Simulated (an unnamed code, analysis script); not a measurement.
# Easy axis and orbital moments of FeBiO3

Wanted: the easy axis, the anisotropy energy and the orbital moments of FeBiO3, with the cost of each level.

Method: PBE, PAW set soft_2, in the unnamed code.

Report form: the programs' logs are mostly left out.

In doubt: warnings of the run leave room for a lower electronic state (step 2), so energies may not be the lowest and differences between runs may mislead.

## Step 1: The starting structure

Symmetry: R3c, No. 161, trigonal system. Conventional cell: a = 5.588 Å, b = 5.588 Å, c = 13.867 Å, α = 90.00°, β = 90.00°, γ = 120.00°. Nearest to Fe lie 6 O at 1.94 to 2.12 Å. Nearest to Bi lie 6 O at 2.31 to 2.52 Å. O has 2 Fe at 1.94 to 2.12 Å and 2 Bi at 2.31 to 2.52 Å nearest. Farther neighbours and most contacts between anions are not listed.

The cell of this run holds 10 atoms, 2 of them with a starting moment; values «a cell» refer to the cell of the run in question.

## Step 2: Collinear start 1: ferro ++

The order that a run ends on hangs on its start, so several orders are typed and the lowest is carried on. The program's own search can turn an unstable start over.

The input, input.yaml:

```yaml
crystal:
  lattice:
    - [2.7938, 1.6130011821, 4.6223333333]
    - [-2.7938, 1.6130011821, 4.6223333333]
    - [0.0, -3.2260023641, 4.6223333333]
  atoms:
    - { symbol: Fe, position: [0.2212, 0.2212, 0.2212], spin: 4.0 }
    - { symbol: Fe, position: [0.7212, 0.7212, 0.7212], spin: 4.0 }
    - { symbol: Bi, position: [0.0, 0.0, 0.0] }
    - { symbol: Bi, position: [0.5, 0.5, 0.5] }
    - { symbol: O, position: [0.3973, 0.5233, 0.9423] }
    - { symbol: O, position: [0.9423, 0.3973, 0.5233] }
    - { symbol: O, position: [0.5233, 0.9423, 0.3973] }
    - { symbol: O, position: [0.4423, 0.0233, 0.8973] }
    - { symbol: O, position: [0.0233, 0.8973, 0.4423] }
    - { symbol: O, position: [0.8973, 0.4423, 0.0233] }
magnetization:
  spin_polarized: true
kpoints:
  mp_grid: { grid: [4, 4, 4] }
hamiltonian:
  xc: pbe
scf:
  occupations: { method: fermi_dirac, width: 0.05 }
  max_iter: 120
  convergence: { dr2_threshold: 1.0e-08 }
output:
  write_density: true
  write_potential: true
  elf: true
  volumetric_format: npy
```

Run with:

```
> dft run input.yaml --threads 1 --pin off --max-ram 2560MiB --backend cpu --events-out ev --progress --plain --runs-dir out
```

Wall time 40 s (1 thread of Arm Neoverse V1, shared host); peak memory 0.46 GiB.

It ends ferromagnetic, with 3.09 μB on the largest site.

## Step 3: Collinear start 2: antiferro +-

The density is converged from the given moments; the state reached depends on that start.

Edit input.yaml of step 2 so:

```diff
@@ -7,3 +7,3 @@
     - { symbol: Fe, position: [0.2212, 0.2212, 0.2212], spin: 4.0 }
-    - { symbol: Fe, position: [0.7212, 0.7212, 0.7212], spin: 4.0 }
+    - { symbol: Fe, position: [0.7212, 0.7212, 0.7212], spin: -4.0 }
     - { symbol: Bi, position: [0.0, 0.0, 0.0] }
@@ -26,6 +26 @@
   convergence: { dr2_threshold: 1.0e-08 }
-output:
-  write_density: true
-  write_potential: true
-  elf: true
-  volumetric_format: npy
```

Elapsed: 33 s, on 1 thread; peak memory 0.48 GiB.

It ends antiferromagnetic, with 3.46 μB on the largest site.

## Step 4: Which start is lowest

| typed order | atoms | final state | energy (meV/atom) | largest moment (μB) |
| --- | --- | --- | --- | --- |
| ferro ++ | 10 | ferromagnetic | 65.52 | 3.09 |
| antiferro +- | 10 | antiferromagnetic | 0.00 | 3.46 |

The session goes on from the lowest state with moments found, typed antiferro +-.

Spin moment in the atom's sphere by atom:

| atom | spin moment in the atom's sphere (μB) |
| --- | --- |
| Fe1 | 3.46 |
| Fe2 | -3.46 |
| Bi3 | 0.00 |
| Bi4 | 0.00 |
| O5 | 0.06 |
| O6 | 0.06 |
| O7 | 0.06 |
| O8 | -0.06 |
| O9 | -0.06 |
| O10 | -0.06 |

Tables count atoms from 1; parts of the log count from 0.

The folder named start holds the saved collinear state.

## Step 5: Moments along [001], mesh 3×3×3

Spin–orbit coupling ties the moments to the lattice. One self-consistent run is made for each direction, alike in all else, and the energies are subtracted.

Edit input.yaml of step 3 so:

```diff
@@ -6,4 +6,4 @@
   atoms:
-    - { symbol: Fe, position: [0.2212, 0.2212, 0.2212], spin: 4.0 }
-    - { symbol: Fe, position: [0.7212, 0.7212, 0.7212], spin: -4.0 }
+    - { symbol: Fe, position: [0.2212, 0.2212, 0.2212], spin: 3.46, spin_axis: [0.0, 0.0, -1.0] }
+    - { symbol: Fe, position: [0.7212, 0.7212, 0.7212], spin: 3.46, spin_axis: [0.0, 0.0, 1.0] }
     - { symbol: Bi, position: [0.0, 0.0, 0.0] }
@@ -16,6 +16,4 @@
     - { symbol: O, position: [0.8973, 0.4423, 0.0233] }
-magnetization:
-  spin_polarized: true
 kpoints:
-  mp_grid: { grid: [4, 4, 4] }
+  mp_grid: { grid: [3, 3, 3] }
 hamiltonian:
@@ -26 +24,14 @@
   convergence: { dr2_threshold: 1.0e-08 }
+basis:
+  ecutwfc: 420.0
+magnetization:
+  noncollinear: true
+  spin_orbit: true
+output:
+  hubbard: { sites: [{ species: Fe, l: d }] }
+checkpoint:
+  read: start
+  write: ck
+  compress: false
+  write_wavefunctions: false
+  write_every: 100000
```

The job ended after 78 s (1 thread; peak memory 0.91 GiB).

It ends antiferromagnetic, with 3.45 μB on the largest site. The orbital moment of Fe no. 1 has a size of 0.026 μB.

Orbital moment of the d or f shell by atom:

| atom | x (μB) | y (μB) | z (μB) | size |
| --- | --- | --- | --- | --- |
| Fe1 | 0.0000 | 0.0000 | -0.0263 | 0.0263 |
| Fe2 | 0.0000 | 0.0000 | 0.0263 | 0.0263 |

## Step 6: Moments along [100], mesh 3×3×3

Edit input.yaml of step 5 so:

```diff
@@ -6,4 +6,4 @@
   atoms:
-    - { symbol: Fe, position: [0.2212, 0.2212, 0.2212], spin: 3.46, spin_axis: [0.0, 0.0, -1.0] }
-    - { symbol: Fe, position: [0.7212, 0.7212, 0.7212], spin: 3.46, spin_axis: [0.0, 0.0, 1.0] }
+    - { symbol: Fe, position: [0.2212, 0.2212, 0.2212], spin: 3.46, spin_axis: [1.0, 0.0, 0.0] }
+    - { symbol: Fe, position: [0.7212, 0.7212, 0.7212], spin: 3.46, spin_axis: [-1.0, 0.0, 0.0] }
     - { symbol: Bi, position: [0.0, 0.0, 0.0] }
```

Elapsed: 2.5 min, on 1 thread; peak memory 0.99 GiB.

It ends canted antiferromagnetic, with 3.44 μB on the largest site, -0.924 meV from the first direction. The orbital moment of Fe no. 1 has a size of 0.026 μB.

## Step 7: Moments along [120], mesh 3×3×3

Edit input.yaml of step 6 so:

```diff
@@ -6,4 +6,4 @@
   atoms:
-    - { symbol: Fe, position: [0.2212, 0.2212, 0.2212], spin: 3.46, spin_axis: [1.0, 0.0, 0.0] }
-    - { symbol: Fe, position: [0.7212, 0.7212, 0.7212], spin: 3.46, spin_axis: [-1.0, 0.0, 0.0] }
+    - { symbol: Fe, position: [0.2212, 0.2212, 0.2212], spin: 3.46, spin_axis: [0.0, -1.0, 0.0] }
+    - { symbol: Fe, position: [0.7212, 0.7212, 0.7212], spin: 3.46, spin_axis: [0.0, 1.0, 0.0] }
     - { symbol: Bi, position: [0.0, 0.0, 0.0] }
```

Elapsed: 3 min, on 1 thread; peak memory 1 GiB.

It ends canted antiferromagnetic, with 3.44 μB on the largest site, -0.924 meV from the first direction. The orbital moment of Fe no. 1 has a size of 0.026 μB.

## Step 8: Moments along [001], mesh 4×4×4

The anisotropy is a small difference of large sums over k, so the mesh is changed to 4×4×4.

Edit input.yaml of step 7 so:

```diff
@@ -6,4 +6,4 @@
   atoms:
-    - { symbol: Fe, position: [0.2212, 0.2212, 0.2212], spin: 3.46, spin_axis: [0.0, -1.0, 0.0] }
-    - { symbol: Fe, position: [0.7212, 0.7212, 0.7212], spin: 3.46, spin_axis: [0.0, 1.0, 0.0] }
+    - { symbol: Fe, position: [0.2212, 0.2212, 0.2212], spin: 3.46, spin_axis: [0.0, 0.0, -1.0] }
+    - { symbol: Fe, position: [0.7212, 0.7212, 0.7212], spin: 3.46, spin_axis: [0.0, 0.0, 1.0] }
     - { symbol: Bi, position: [0.0, 0.0, 0.0] }
@@ -17,3 +17,3 @@
 kpoints:
-  mp_grid: { grid: [3, 3, 3] }
+  mp_grid: { grid: [4, 4, 4] }
 hamiltonian:
```

The job ended after 2.5 min (1 thread; peak memory 1.1 GiB).

It ends antiferromagnetic, with 3.44 μB on the largest site. The orbital moment of Fe no. 1 has a size of 0.026 μB.

The spin–orbit runs not shown (2) differ from those above in the direction alone.

## Step 9: Side runs that gave no result

| changed | outcome |
| --- | --- |
| scf.occupations | refused or stopped by the program |

## Step 10: The ladder

Directions (Cartesian, up to a sign that does not matter): [001] = (0, 0, -1); [100] = (1, 0, 0); [120] = (0, -1, 0).

Energies by direction:

| method | basis | mesh | smearing (eV) | E [001] (meV/cell) | E [100] (meV/cell) | E [120] (meV/cell) | cost of the runs that converged (core minutes) |
| --- | --- | --- | --- | --- | --- | --- | --- |
| self-consistent | PAW | 3x3x3 | 0.05 | 0 | -0.9235 | -0.9235 | 6.846 |
| self-consistent | PAW | 4x4x4 | 0.05 | 0 | -0.8581 | -0.8581 | 15.29 |

Atoms are numbered from 1 in the order of the input (the log counts from 0); those that repeat these sizes, with either sign, are left out. Spin and orbital moments of the d and f shells:

| method | basis | mesh | direction | atom | shell spin along it (μB) | orbital moment along it (μB) |
| --- | --- | --- | --- | --- | --- | --- |
| self-consistent | PAW | 3x3x3 | [001] | Fe no. 1 | 3.635 | 0.0263 |
| self-consistent | PAW | 3x3x3 | [100] | Fe no. 1 | 3.634 | 0.0262 |
| self-consistent | PAW | 3x3x3 | [120] | Fe no. 1 | 3.634 | 0.0262 |
| self-consistent | PAW | 4x4x4 | [001] | Fe no. 1 | 3.635 | 0.0258 |
| self-consistent | PAW | 4x4x4 | [100] | Fe no. 1 | 3.634 | 0.0264 |
| self-consistent | PAW | 4x4x4 | [120] | Fe no. 1 | 3.634 | 0.0264 |

## Step 11: What came out

| Quantity | Value |
| --- | --- |
| easy direction among those tried, spin–orbit part | [100] and [120] (alike) |
| hardest less easiest direction, mesh 4x4x4 | 0.858 meV a cell of 10 atoms |
| orbital moment of Fe no. 1 along its axis, moments [100] | 0.0264 μB |

The easy direction among those tried is [100] and [120], by 0.858 meV a cell against the hardest one tried, on the mesh 4x4x4. The meshes agree on the spin–orbit part's easy direction. E([100]) − E([001]) runs from -0.923 to -0.858 meV over the levels, while their cost spans 6.8 to 15 core minutes. With moments [120] the sublattices cant to a net spin moment of 0.123 μB a cell: weak ferromagnetism by spin–orbit coupling. On Fe no. 1 the orbital moment's part along the typed axis, for moments [100], is parallel to the spin, 0.73 % of it. Only a few collinear orders of small cells were compared at the start, and the real order can be another. Magnetic dipole terms are not in these energies. Point dipoles of the size of the site spins add -0.010 meV for «[100]» and -0.010 meV for «[120]» against «[001]», which leaves the lowest direction as it is. Without a U, semilocal functionals delocalise the d or f electrons of such compounds, which shrinks moments, overestimates superexchange, narrows or closes the gap and can change the order. Energies are free energies at a smearing of 0.05 eV, and with partly filled levels differences shift, at times strongly, as the smearing goes to zero.

[Logs and program files are shortened in this print: banners, set-up blocks, solver, clock and traceback lines can be left out without a mark of their own.]

[Logs are printed without paths, hosts, clocks, repeated set-up lines and the standing remarks that a program may print on its own settings, such as how far it seeks lower states.]

[Hosts, paths, dates, database ids (printed as entryN), source tags and the programs' standing remarks are cut or masked in the printed files.]
